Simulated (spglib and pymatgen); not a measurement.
Space group P6₃/mmc (No. 194); a = b = 11.022 Å, c = 3.993 Å, α = β = 90.00°, γ = 120.00°

```
atom  site  symmetry       x       y       z
----  ----  --------  ------  ------  ------
Dy      2d      -6m2  0.6667  0.3333  0.2500
I       6h       mm2  0.2124  0.4249  0.2500
```

In the conventional cell, repeated periodically, the Dy atom at (0.6667, 0.3333, 0.2500) of the first cell is replaced by Sc; no atom relaxes.

Q: What space group results, and how do the sites split?

A: Hexagonal, point group -6m2 (order 12, from 24), Pearson symbol hP8. Sites in one of the equivalent settings:

Space group P-6m2 (No. 187); a = 11.0220 Å, b = 11.0220 Å, c = 3.9932 Å, α = 90.00°, β = 90.00°, γ = 120.00°

```json
[
 {"atom": "Dy", "site": "1d", "symmetry": "-6m2", "x": "0.3333", "y": "0.6667", "z": "0.5000"},
 {"atom": "Sc", "site": "1e", "symmetry": "-6m2", "x": "0.6667", "y": "0.3333", "z": "0.0000"},
 {"atom": "I", "site": "3j", "symmetry": "mm2", "x": "0.2124", "y": "0.4249", "z": "0.0000"},
 {"atom": "I", "site": "3k", "symmetry": "mm2", "x": "0.4249", "y": "0.2124", "z": "0.5000"}
]
```

Coordinates from mp-865005 of the Materials Project (computed, not measured). (spglib and pymatgen; tolerance 0.01 Å.)
